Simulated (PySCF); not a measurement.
Gas-phase reaction: GaH + 3 Cl ⇌ GaCl3 + H

Computed with PySCF and rigid-rotor harmonic-oscillator thermochemistry at 1 bar. † marks an energy on the PBE0/def2-TZVP geometry and frequencies; other levels use their own. 6-31G* has spherical d functions here. Open shells (unrestricted): Cl (multiplicity 2), H (multiplicity 2); the rest are closed-shell singlets. Spin-orbit splitting is ignored; it lowers the true energy and changes the entropy of Cl. B3LYP is the form with VWN-RPA correlation. Ga: all electrons, no relativistic terms. GaH: computed as isolated molecules; such fragments, hydroxides, amides, oligomers or adducts are transient or little studied in the gas.

| level | ΔH°(298 K), kJ |
|---|---|
| B3LYP/6-31G* | … |
| HF/6-31G* | -597 |
| M06-2X/def2-TZVP† | … |
| PBE0/def2-SVP† | -823 |
| PBE0/def2-TZVP | -820 |
| LDA/def2-TZVP† | … |

Q: Some entries are withheld; supply them.

A: 
- B3LYP/6-31G*, ΔH°(298 K), kJ: -717
- M06-2X/def2-TZVP†, ΔH°(298 K), kJ: -843
- LDA/def2-TZVP†, ΔH°(298 K), kJ: -954
